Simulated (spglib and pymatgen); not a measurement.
Space group Cmcm (No. 63); a = 12.996 Å, b = 7.558 Å, c = 9.553 Å, α = β = γ = 90.00°

```
atom  site  symmetry       x       y       z
----  ----  --------  ------  ------  ------
Sm      8g       ..m  0.3358  0.3335  0.2500
Ga      4c       m2m  0.0000  0.1296  0.2500
Ga     16h         1  0.1656  0.1691  0.0767
Ga      8f       m..  0.0000  0.6646  0.0616
Ga      8g       ..m  0.1030  0.4412  0.2500
Rh      8e       2..  0.3289  0.0000  0.0000
Rh      4a     2/m..  0.0000  0.0000  0.0000
```

Problem. List the strongest reflections for Co Kα radiation (λ = 1.79026 Å).

Solution. Simulated powder pattern, Co Kα, λ = 1.79026 Å (kinematic, ideal powder, no thermal factors, no anomalous dispersion; the 30 strongest lines at most, above 1 %, up to 2θ = 90°):

```
2θ (°)  d (Å)  I/Imax (%)    hkl
------  -----  ----------  -----
29.66   3.497         9.6  (311)
33.67   3.091          12  (221)
35.16   2.964          10  (022)
35.28   2.954          22  (312)
38.93   2.686         9.9  (402)
42.44   2.473         8.0  (130)
43.14   2.435          49  (023)
43.24   2.430         100  (313)
44.02   2.388          29  (004)
44.08   2.386          18  (421)
48.11   2.196          14  (132)
48.36   2.186          14  (512)
48.54   2.178          86  (330)
48.82   2.166          42  (600)
52.64   2.019         6.7  (024)
52.73   2.016          13  (314)
53.71   1.982          12  (332)
54.69   1.949          11  (423)
61.26   1.757         6.4  (042)
61.58   1.749          13  (622)
66.86   1.625         7.3  (043)
67.16   1.618          14  (623)
67.60   1.609          14  (334)
67.82   1.604         6.9  (604)
75.19   1.467         7.0  (026)
75.26   1.466          14  (316)
81.99   1.365         6.3  (642)
86.84   1.302          17  (353)
87.05   1.300          17  (643)
87.40   1.296          17  (913)
```

Structure: Materials Project mp-1208948, relaxed with DFT. (spglib and pymatgen; tolerance 0.01 Å.)
